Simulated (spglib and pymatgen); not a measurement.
Film: Zr(FeGe)6, P6/mmm (No. 191), a = b = 5.0620 Å, c = 8.1653 Å, α = β = 90.00°, γ = 120.00°.

Substrate: AlN, P6₃mc (No. 186), a = b = 3.1286 Å, c = 5.0170 Å, α = β = 90.00°, γ = 120.00°; face (001).

Question: How well do low-index faces of Zr(FeGe)6 match AlN (001)? Give a small common cell within about 3 % in length and 1 % in angle.

Answer: One answer among several that fit: lattice matching after Zur and McGill, cells up to 250 Å², about 3 % in length and 1 % in angle, strain as put on the film; geometry alone, chemistry at the interface ignored.

```
film face  film meshes  substrate meshes  area (Å²)  side 1 (Å)  side 2 (Å)  angle (°)  strain 1 (%)  strain 2 (%)
---------  -----------  ----------------  ---------  ----------  ----------  ---------  ------------  ------------
(001)                7                19      161.1       13.64       13.64       60.0          +1.8          +1.8
(100)             none                 –          –           –           –          –             –             –
(110)             none                 –          –           –           –          –             –             –
(101)             none                 –          –           –           –          –             –             –
```

AlN: Coordinates from mp-661 of the Materials Project (computed, not measured).

Coordinates from mp-981356 of the Materials Project (computed, not measured). Analysis: spglib and pymatgen, 0.01 Å.
